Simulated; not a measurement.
**Sc2NF2 MXene monolayer in a perpendicular field**

Aim: how the Sc2NF2 MXene monolayer screens a field along its normal, and what the field does to its bands. A positive field points along +c.

Main program and level: unnamed code; plane-wave DFT, PBE-D3(BJ), built-in PAW.

## Step 1: Set-up

The cell holds 5 atoms: 2 F, 2 Sc and 1 N. Cell: a = 3.155 Å, b = 3.155 Å, c = 40.180 Å, α = 90.0°, β = 90.0°, γ = 120.0°. Vacuum lies along c.

## Step 2: Relaxation

The starting cell is a guess, so the in-plane lattice and the atoms are relaxed first, with the slab cut off from its images along the normal.

Input file input.yaml:

```yaml
crystal:
  lattice:
    - [3.15458, 0.0, 0.0]
    - [-1.57729, 2.7319464183, 0.0]
    - [0.0, 0.0, 40.1802396943]
  atoms:
    - { symbol: F, position: [0.3333333333, 0.6666666667, 0.4430038281] }
    - { symbol: Sc, position: [0.6666666667, 0.3333333333, 0.4690217571], spin: 1.0 }
    - { symbol: "N", position: [0.0, 0.0, 0.5] }
    - { symbol: Sc, position: [0.3333333333, 0.6666666667, 0.5309782429], spin: 1.0 }
    - { symbol: F, position: [0.6666666667, 0.3333333333, 0.5569961719] }
  periodic: [true, true, false]
magnetization:
  spin_polarized: true
kpoints:
  mp_grid: { grid: [12, 12, 1] }
hamiltonian:
  xc: pbe
  dispersion: d3bj
scf:
  occupations: { method: fermi_dirac, width: 0.05 }
  convergence: { dr2_threshold: 1.0e-09 }
relax:
  f_tol: 0.004
  max_steps: 90
  cell: {}
output:
  write_potential: true
  write_density: true
  volumetric_format: npy
```

Command:

```
> dft run input.yaml --threads 2 --pin off --max-ram 3072MiB --backend cpu --events-out ev --progress --plain --runs-dir out
```

Numbers of over 12 decimals in the logs are rounded to 6 here.

The program printed:

```text
Warning: relax.cell: scf.convergence.dr2_threshold = 1e-9 eV is looser than the 2.35201819331e-10 eV advised for a relaxation that steers and ends on the stress (1e-10 eV for each atom of the cell: 5, times the square of relax.cell.stress_2d_tol = 0.05 N/m over 14.6 Å (the atoms' height at the walk's start and 5 Å past either face), 3.429e-2 GPa, over a crystal's default 0.05). What an SCF threshold leaves in a stress goes as its square root, and in the free energy as the threshold itself, and one threshold admits the most on a small cell: [figures from the program's tests cut] Set scf.convergence.dr2_threshold to 2.35201819331e-10 eV or tighter. [rest of the remark cut]
Engine: dft, x86_64-unknown-linux-gnu
Pseudopotentials: kind: paw
Pseudopotential: F, paw, valence charge 7, recommended cutoff 420 eV (normal), F.paw
Pseudopotential: Sc, paw, valence charge 11, recommended cutoff 420 eV (normal), Sc.paw
Pseudopotential: N, paw, valence charge 5, recommended cutoff 420 eV (normal), N.paw
Functional definition: PBE
  parameter kappa = 0.804
  parameter beta = 0.066725
  exchange = pbe_x(kappa = kappa, mu = beta*pi^2/3)
  correlation = pbe_c(beta = beta)
Crystal: 5 atoms, lattice volume = 346.279 Å³
Basis set: ecut = 420 eV, 6687 PW (Γ), exchange–correlation on 48×48×540 points (8 copies of the dense FFT grid, shifted against one another)
Bands: 27, of which v1, the nominal top of the filled ones, is band 21 counted from 1 (20 counted from 0)
Symmetry: 12 space group operations
Space group: P-3m1 (ITA 164), of the structure as read, at distance tolerance 7.0e-5 Å
Magnetic group: BNS 164.85 (UNI 1315), of the structure as read, at distance tolerance 7.0e-5 Å
k-points: 19 of 144
Non-local potential: F, projectors of the file, l = 0: 2, l = 1: 2, l = 2: 1
Non-local potential: Sc, projectors of the file, l = 0: 3, l = 1: 2, l = 2: 3, l = 3: 1
Non-local potential: N, projectors of the file, l = 0: 2, l = 1: 2, l = 2: 1
PAW form: soft (Blöchl's): semilocal exchange-correlation on the pseudo side does not see the compensation charge
PAW one-centre angular grid: F, 110 points (default); XC on 64 Gauss nodes
PAW one-centre angular grid: Sc, 590 points (default); XC on 64 Gauss nodes
PAW one-centre angular grid: N, 110 points (default); XC on 64 Gauss nodes
Initial density: superposition of atomic densities (neutral atoms: chi_scale 0, normalization atom)
Starting moments: Σ|m| = 2 μB on 2 of 5 sites
Initial wavefunctions: pseudopotential atomic-orbital guess
Functional: x = pbe(κ = 0.804, μ = 0.219515), c = pbe(β = 0.066725)
SCF iter   1: F=—  HF=-6286.390082 eV  |F-HF|=—  |Δ(HF+E_count)|=         —  Δρ=3.34e-2 (↑3.34e-2 ↓2.99e-2)  dr2=1.79e1  dr2_m=4.02e-1  M=0.592 μB ∫|m|=0.687 μB  β_m=0.30  ethr=3.10e-3  ⟨swp⟩=13.1  Hψ=7224  notcnv=0
Mixer restart at iter 1: flushing history
preconditioner: auto → LDOS  [metal: Δε(μ)=0.013 eV  Ē_g=11.607 eV  σ=0.050 eV  W_gap=0.07  n_scr=24 (ndim 8)  ℏωp=9.1 eV  f_vac=0.798  D(μ)=1.30/eV (n_scr^D=10)]
spin=Collinear: LDOS preconditioning applied to the charge; magnetization (m = ρ↑ − ρ↓) channel mixes plain (no charge-response kernel on spin).
SCF iter   2: F=—  HF=-6282.309802 eV  |F-HF|=—  |Δ(HF+E_count)|=    4.08e0  Δρ=1.55e-2 (↑1.55e-2 ↓1.22e-2)  dr2=3.21e0  dr2_m=2.17e-1  M=0.485 μB ∫|m|=0.598 μB  β_m=0.40  ethr=3.10e-3  ⟨swp⟩=4.6  Hψ=2758  notcnv=0  defer=47
preconditioner: auto → Resta (q_TF=auto, 1.912 Å⁻¹)  ε∞=1.7  [insulator: Δε(μ)=0.140 eV  Ē_g=10.590 eV  σ=0.050 eV  W_gap=0.59  n_scr=24 (ndim 8)  ℏωp=9.1 eV  f_vac=0.804  D(μ)=0.68/eV (n_scr^D=6)  ε∞_Penn≈1.7  vacuum switching on, ρ_ref=8.1e-3 e/Å³]
spin=Collinear: Resta preconditioning applied to the charge; magnetization (m = ρ↑ − ρ↓) channel mixes plain (no charge-response kernel on spin).
SCF iter   3: F=—  HF=-6281.638930 eV  |F-HF|=—  |Δ(HF+E_count)|=   6.71e-1  Δρ=6.87e-3 (↑6.87e-3 ↓6.85e-3)  dr2=2.09e-1  dr2_m=5.17e-2  M=0.396 μB ∫|m|=0.488 μB  β_m=0.61  ethr=3.10e-3  ⟨swp⟩=4.6  Hψ=2603  notcnv=0  defer=47
SCF iter   4: F=—  HF=-6281.829243 eV  |F-HF|=—  |Δ(HF+E_count)|=         —  Δρ=3.94e-3 (↑3.94e-3 ↓2.83e-3)  dr2=8.52e-2  dr2_m=2.67e-2  M=0.064 μB ∫|m|=0.129 μB  β_m=0.61  ethr=5.10e-4  ⟨swp⟩=3.9  Hψ=2289  notcnv=0  defer=43
SCF iter   5: F=—  HF=-6281.814886 eV  |F-HF|=—  |Δ(HF+E_count)|=   1.44e-2  Δρ=1.53e-3 (↑1.53e-3 ↓1.41e-3)  dr2=1.07e-2  dr2_m=3.18e-3  M=0.031 μB ∫|m|=0.067 μB  β_m=0.59  ethr=2.08e-4  ⟨swp⟩=4.6  Hψ=2276  notcnv=0  defer=44
SCF iter   6: F=—  HF=-6281.814038 eV  |F-HF|=—  |Δ(HF+E_count)|=   8.48e-4  Δρ=8.91e-4 (↑8.91e-4 ↓6.37e-4)  dr2=3.35e-3  dr2_m=1.13e-3  M=0.020 μB ∫|m|=0.046 μB  β_m=0.59  ethr=2.60e-5  ⟨swp⟩=3.7  Hψ=2426  notcnv=0  defer=43
SCF iter   7: F=—  HF=-6281.814410 eV  |F-HF|=—  |Δ(HF+E_count)|=   3.72e-4  Δρ=3.22e-4 (↑3.22e-4 ↓2.85e-4)  dr2=1.74e-4  dr2_m=2.38e-4  M=0.009 μB ∫|m|=0.023 μB  β_m=0.77  ethr=8.16e-6  ⟨swp⟩=3.1  Hψ=1744  notcnv=0  defer=43
SCF iter   8: F=—  HF=-6281.814625 eV  |F-HF|=—  |Δ(HF+E_count)|=   2.15e-4  Δρ=1.08e-4 (↑1.08e-4 ↓6.21e-5)  dr2=1.92e-5  dr2_m=1.94e-5  M=0.003 μB ∫|m|=0.006 μB  β_m=0.79  ethr=4.24e-7  ⟨swp⟩=3.1  Hψ=2161  notcnv=0  defer=42
SCF iter   9: F=—  HF=-6281.814629 eV  |F-HF|=—  |Δ(HF+E_count)|=   4.16e-6  Δρ=1.23e-5 (↑1.23e-5 ↓1.06e-5)  dr2=1.45e-6  dr2_m=2.38e-7  M=0.000 μB ∫|m|=0.001 μB  β_m=0.76  ethr=4.69e-8  ⟨swp⟩=3.2  Hψ=2139  notcnv=0  defer=42
SCF iter  10: F=—  HF=-6281.814629 eV  |F-HF|=—  |Δ(HF+E_count)|=   1.55e-7  Δρ=2.79e-6 (↑2.79e-6 ↓1.94e-6)  dr2=3.35e-8  dr2_m=1.18e-8  M=-0.000 μB ∫|m|=0.000 μB  β_m=0.77  ethr=3.54e-9  ⟨swp⟩=3.3  Hψ=2146  notcnv=0  defer=42
SCF iter  11: F=—  HF=-6281.814629 eV  |F-HF|=—  |Δ(HF+E_count)|=   1.95e-9  Δρ=6.25e-7 (↑5.50e-7 ↓6.25e-7)  dr2=1.72e-9  dr2_m=7.43e-10  M=-0.000 μB ∫|m|=0.000 μB  β_m=0.88  ethr=8.16e-11  ⟨swp⟩=3.9  Hψ=2450  notcnv=0  defer=42
SCF iter  12: F=—  HF=-6281.814629 eV  |F-HF|=—  |Δ(HF+E_count)|=   2.50e-9  Δρ=1.05e-7 (↑8.42e-8 ↓1.05e-7)  dr2=3.52e-11  dr2_m=2.02e-11  M=-0.000 μB ∫|m|=0.000 μB  β_m=0.92  ethr=4.19e-12  ⟨swp⟩=2.9  Hψ=2102  notcnv=0  defer=42
SCF iter  13: F=-6281.814629 eV  HF=-6281.814629 eV  |F-HF|=3.00e-11  |Δ(HF+E_count)|=  3.64e-11  Δρ=1.25e-8 (↑1.25e-8 ↓1.18e-8)  dr2=9.63e-13  dr2_m=2.94e-13  M=-0.000 μB ∫|m|=0.000 μB  ethr=1.00e-12  ⟨swp⟩=7.0  Hψ=6462  notcnv=0
[...]
relax step   5: F+E_penalty+E_count = -6282.08872017 eV  Δ(F+E_penalty+E_count) = +3.068e-5 eV  max|allowed force component| = 6.241e-4 eV/Å  Δτ_max = 0.0010 Å  P = +0.005 N/m  Ω = 350.073 Å³  energy of the carried Pulay correction = -2.243e-3 eV  fix = [c, alpha, beta]  reactions: c +0.000 N/m  (6 SCF iters, accepted)
[...]
relax step   6: F+E_penalty+E_count = -6282.09120144 eV  Δ(F+E_penalty+E_count) = -2.481e-3 eV  max|allowed force component| = 7.400e-4 eV/Å  Δτ_max = 0.0000 Å  P = +0.080 N/m  Ω = 350.073 Å³  fix = [c, alpha, beta]  reactions: c +0.000 N/m  stress off target by 7.98e-2 N/m on what of the cell is left free  SCF on the basis re-selected at this cell (its energy is not comparable with the rows above)  (6 SCF iters)
[...]
relax step   7: F+E_penalty+E_count = -6282.09106288 eV  Δ(F+E_penalty+E_count) = +1.386e-4 eV  max|allowed force component| = 1.804e-4 eV/Å  Δτ_max = 0.0007 Å  P = +0.002 N/m  Ω = 350.330 Å³  energy of the carried Pulay correction = -1.555e-4 eV  fix = [c, alpha, beta]  reactions: c +0.000 N/m  (7 SCF iters, accepted)
iter 1 solved again at ethr=8.92e-8 eV; its pass at ethr=3.10e-3 eV (dr2=3.66e-5 eV) is discarded
SCF iter   1: F=—  HF=-6282.091282 eV  |F-HF|=—  |Δ(HF+E_count)|=         —  Δρ=2.47e-6 (↑2.45e-6 ↓2.47e-6)  dr2=5.81e-9  dr2_m=1.03e-11  M=-0.000 μB ∫|m|=0.000 μB  β_m=0.65  ethr=8.92e-8  ⟨swp⟩=7.4  Hψ=11352  notcnv=0
eigensolver tolerance schedule: the retry pair's looser diagonalisation over-reported the residual by 6297.98 of it (diagonalisation noise at 0.22 of the residual, at the tolerance the schedule requests for it); recorded, not acted on — ethr = c·dr2/N_el stays at c = 1.0e-1
preconditioner: auto → Resta (q_TF=auto, 1.908 Å⁻¹)  ε∞=2.0  [insulator: Δε(μ)=0.218 eV  Ē_g=9.216 eV  σ=0.050 eV  W_gap=0.73  n_scr=24 (ndim 8)  ℏωp=9.1 eV  f_vac=0.813  D(μ)=0.98/eV (n_scr^D=8)  ε∞_Penn≈2.0  vacuum switching on, ρ_ref=6.2e-3 e/Å³]
spin=Collinear: Resta preconditioning applied to the charge; magnetization (m = ρ↑ − ρ↓) channel mixes plain (no charge-response kernel on spin).
SCF iter   2: F=—  HF=-6282.091222 eV  |F-HF|=—  |Δ(HF+E_count)|=   5.97e-5  Δρ=9.34e-7 (↑9.34e-7 ↓9.15e-7)  dr2=2.63e-9  dr2_m=3.24e-12  M=-0.000 μB ∫|m|=0.000 μB  β_m=0.53  ethr=1.42e-11  ⟨swp⟩=5.6  Hψ=3742  notcnv=0
SCF iter   3: F=—  HF=-6282.091229 eV  |F-HF|=—  |Δ(HF+E_count)|=   6.29e-6  Δρ=4.63e-7 (↑4.47e-7 ↓4.63e-7)  dr2=8.16e-10  dr2_m=1.39e-12  M=-0.000 μB ∫|m|=0.000 μB  β_m=0.50  ethr=6.41e-12  ⟨swp⟩=2.9  Hψ=1536  notcnv=0
SCF iter   4: F=-6282.091232 eV  HF=-6282.091232 eV  |F-HF|=2.88e-7  |Δ(HF+E_count)|=   3.19e-6  Δρ=8.26e-8 (↑8.00e-8 ↓8.26e-8)  dr2=2.90e-11  dr2_m=4.62e-13  M=-0.000 μB ∫|m|=0.000 μB  ethr=1.99e-12  ⟨swp⟩=12.5  Hψ=7886  notcnv=0
the starting moments were not kept: the SCF closed with an absolute magnetisation of 1.0e-6 μB, where they sum to 2 μB in size (2 sites). That is at most 0.1 of that sum. Measured as dr2_m measures the in/out step, that magnetisation stands 2.0e-13 eV from none, at or under the dr2_threshold of 1.0e-9 eV: it is no larger than a step whose dr2_m would equal this threshold.
SCF 8 converged in 4 iterations: F = -6282.091232 eV  dr2 = 2.90e-11
relax step   8: F+E_penalty+E_count = -6282.09123208 eV  Δ(F+E_penalty+E_count) = -1.692e-4 eV  max|allowed force component| = 1.653e-4 eV/Å  Δτ_max = 0.0000 Å  P = +0.004 N/m  Ω = 350.330 Å³  fix = [c, alpha, beta]  reactions: c +0.000 N/m  stress off target by 3.82e-3 N/m on what of the cell is left free  SCF on the basis re-selected at this cell (its energy is not comparable with the rows above)  (4 SCF iters)
basis re-selected at this cell: Δ(F+E_penalty+E_count) = -1.692e-4 eV, ΔP = +0.002 N/m vs the last step (what re-selecting the basis moved, of the pressure what is left beyond the Pulay correction that the steps carried, after the strain that the cell walked since its last selection, with what the two solves' SCF thresholds leave and, on support functions, any second-order correction that the steps lacked; it is no m [...]
WARN: The output density's exchange-correlation potential varies sharply where the density is thin. Do not read a vacuum level from v_tot or v_xc, or from such a field of the output density. On a cell that repeats whose density bears no net charge and no dipole along the vacuum's axis use v_es (v_loc + v_h of the components); under efield.dipole_correction with no amplitude use v_es + v_field, which holds any externa [...]
SCF converged after 4 iterations
Magnetization: -0.0000 μB (20.5000 up, 20.5000 down)
Absolute magnetization: 0.0000 μB (∫|ρ↑−ρ↓|, with the PAW one-centre terms)
Spin contamination: 0.0000 ħ² per cell (⟨S²⟩ above its minimum at these occupations)
Per-site moments (μB) at R_I (Å): [(7.12533454795877e-9, 0.902999), (-1.4563722822696222e-7, 0.902999), (3.210583294448681e-7, 0.908492), (-1.4563722823073175e-7, 0.902999), (7.1253345888247776e-9, 0.902999)]
Free energy (F): -6282.091232 eV
Harris-Foulkes:  -6282.091232 eV  (|F-HF|=2.88e-7)
Internal energy: -6282.082364 eV  (E = F + TS)
E sigma→0 (E₀):  -6282.086798 eV
Entropy (-TS):   -0.008868 eV (-1.774 meV/atom)
Fermi energy:    -3.847312 eV
--- Per-component energies (eV) ---
  E_band       = -949.584783
  E_kinetic    = 1074.198800
  E_local      = -143201.965729  (includes V_loc(G=0)·N_el)
  E_nonlocal   = 354.466319
  E_hartree    = 70875.674871
  E_xc         = -433.129084
  E_vxc        = -545.679538  (∫ρ·V_xc dr)
  E_paw        = -2438.414849  (= ΣΔE_a)
  E_vpaw       = -381.959308  (= ΣTr[D̂ρ^β])
  E_aug_tail   = 0.004238  (compensation charges beyond the density's cutoff)
  E_ewald      = 67488.001610
  E_disp       = -0.918540  (pairwise vdW)
  E_smearing   = -0.008868  (= −TS)
  E_closure    = -0.000000  (closes the sum)
  Σ components = -6282.091232   (vs F -6282.091232, Δ=0.00e0)
--- Forces (eV/Å), atoms counted from 1 ---
  atom   1  F      0.00000000     0.00000000     0.00016530
  atom   2  Sc    -0.00000000    -0.00000000    -0.00009107
  atom   3  N     -0.00000000     0.00000000     0.00000000
  atom   4  Sc     0.00000000     0.00000000     0.00009107
  atom   5  F      0.00000000    -0.00000000    -0.00016530
  max |Σ_I F_I| component: 4.63e-18 eV/Å
--- 2D stress c σ (N/m, compression-positive) ---
        0.003817      -0.000000       0.000000
        0.000000       0.003817       0.000000
        0.000000       0.000000       0.000000
  P = ½ c Tr σ = 0.0038 N/m
--- Band table (eV; the first three rows and the last of 38) ---
  k-point 0 ↑: bands = [... 17 lower, -8.3765, -7.4254, -7.4254, -2.9191, -2.9191, -2.7827, -1.6831, -1.5985, ... 2 higher]
  k-point 1 ↑: bands = [... 17 lower, -8.3321, -7.6209, -7.4655, -3.0995, -2.8050, -2.7388, -1.5957, -1.5646, ... 2 higher]
  k-point 2 ↑: bands = [... 17 lower, -8.2571, -8.0587, -7.5592, -3.5335, -2.5632, -2.4890, -1.6333, -1.5004, ... 2 higher]
  k-point 18 ↓: bands = [... 17 lower, -8.7960, -8.7960, -8.1980, -2.6703, -2.2863, -2.2863, -1.2715, -0.9466, ... 2 higher]
  the weakly bound empty levels are not read free of the cell's end (no_gap_told)
--- Relaxed structure (6 steps of the walk, 6 accepted, 2 SCFs on fresh bases) ---
  F+E_penalty+E_count = -6282.09123208 eV   max|allowed force component| = 1.653e-4 eV/Å   (the final SCF, on the basis selected at the relaxed cell)
  cell:  # Å, volume = 350.3304 Å³
    - [3.172980, 0.0, 0]
    - [-1.586490, 2.747881, 0]
    - [0, 0, 40.1802396943]
  atoms:
    - { symbol: F, position: [0.333333, 0.666667, 0.439747] }
    - { symbol: Sc, position: [0.666667, 0.333333, 0.469573] }
    - { symbol: N, position: [0, 0, 0.5] }
    - { symbol: Sc, position: [0.333333, 0.666667, 0.530427] }
    - { symbol: F, position: [0.666667, 0.333333, 0.560253] }
```

The job ended after 52 s (2 threads of Intel Xeon 6975P-C (Granite Rapids), shared host; peak memory 0.86 GiB; 1.7 min of CPU time).

Step by step:

```
step  energy less that of the first step (eV)  largest force component (eV/Å)  volume (Å³)
   1                                   0.0000                          1.9371       346.28
   2                                  -0.2614                          0.3166       345.40
   3                                  -0.2741                          0.0426       348.71
   4                                  -0.2741                          0.0195       349.99
   5                                  -0.2741                          0.0006       350.07
  6*                                  -0.2766                          0.0007       350.07
   7                                  -0.2764                          0.0002       350.33
  8*                                  -0.2766                          0.0002       350.33
```

Relaxation steps marked * repeat the geometry before them on a plane-wave basis chosen anew for their cell, so energy and pressure can jump there.

Forces are held to the 12 operations that the run works with; a distortion that breaks them can't arise in this run.

```
cell as run  before  after  change
      a (Å)   3.155  3.173  +0.6 %
      b (Å)   3.155  3.173  +0.6 %
```

The atoms that moved most (Å, along periodic axes as changes of fractional coordinates times the final cell, across vacuum about the mean position):

```
atom     dx     dy      dz  length
  F1  0.000  0.000  -0.131   0.131
  F5  0.000  0.000   0.131   0.131
 Sc2  0.000  0.000   0.022   0.022
 Sc4  0.000  0.000  -0.022   0.022
```

Final coordinates:

```xyz
5
Lattice="3.1730 0.0000 0.0000 -1.5865 2.7479 0.0000 0.0000 0.0000 40.1802" Properties=species:S:1:pos:R:3
F     0.0000    1.8319   17.6692
Sc    1.5865    0.9160   18.8676
N     0.0000    0.0000   20.0901
Sc    0.0000    1.8319   21.3127
F     1.5865    0.9160   22.5111
```

Numbers from this step:

- energy at zero smearing: -6282.0868 eV

The lattice constant a goes from 3.155 to 3.173 Å.

(Continued in part 2 of 2.)

[Logs are printed without paths, hosts, clocks, repeated set-up lines and the standing remarks that a program may print on its own settings, such as how far it seeks lower states.]

[Hosts, paths, dates, database ids (printed as entryN), source tags and the programs' standing remarks are cut or masked in the printed files.]

[Maps of the electrostatic potential energy from the program leave out the sawtooth potential of an applied field or a dipole correction, so their vacuum need not be flat; planar profiles and work functions include it.]
